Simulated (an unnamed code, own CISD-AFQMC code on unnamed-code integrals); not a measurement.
CHF, SMILES `[CH]F` (lower singlet) (charge 0, multiplicity 1). This singlet lies 0.67 eV below the relaxed triplet at the level composite: frozen-core CCSD(T) with HF/cc-pV5Z and the correlation energy extrapolated as X^-3 from cc-pVQZ and cc-pV5Z, plus phaseless AFQMC minus CCSD(T) in cc-pVTZ // PBE0-D3(BJ)/def2-TZVP (unnamed code).

Cartesian coordinates (Å):
```xyz
3

C     -0.1057     0.4983     0.0000
F      0.9978    -0.1899     0.0000
H     -0.8921    -0.3084     0.0000
```
Charge 0, multiplicity 1.

Frozen-core energies in cc-pVDZ from the unnamed code at a geometry from PBE0-D3(BJ)/def2-TZVP; the HF reference has <S^2> = 0.00 (restricted, and unstable towards unrestricted orbitals) and the T1 diagnostic is 0.019.

```json
[
 {"level": "HF", "energy (Ha)": "-137.76520", "difference from CCSDTQ (mHa)": "328.10"},
 {"level": "MP2", "energy (Ha)": "-138.06263", "difference from CCSDTQ (mHa)": "30.67"},
 {"level": "CCSD", "energy (Ha)": "-138.08430", "difference from CCSDTQ (mHa)": "9.00"},
 {"level": "CCSD(T)", "energy (Ha)": "-138.09192", "difference from CCSDTQ (mHa)": "1.38"},
 {"level": "CCSDT", "energy (Ha)": "-138.09268", "difference from CCSDTQ (mHa)": "0.62"},
 {"level": "CCSDT(Q)", "energy (Ha)": "-138.09336", "difference from CCSDTQ (mHa)": "-0.06"},
 {"level": "phaseless AFQMC, CISD trial (own CISD-AFQMC code on the unnamed code integrals; ±0.35 mHa)", "energy (Ha)": "-138.09262", "difference from CCSDTQ (mHa)": "0.68"},
 {"level": "CCSDTQ", "energy (Ha)": "-138.09330", "difference from CCSDTQ (mHa)": "0.00"}
]
```
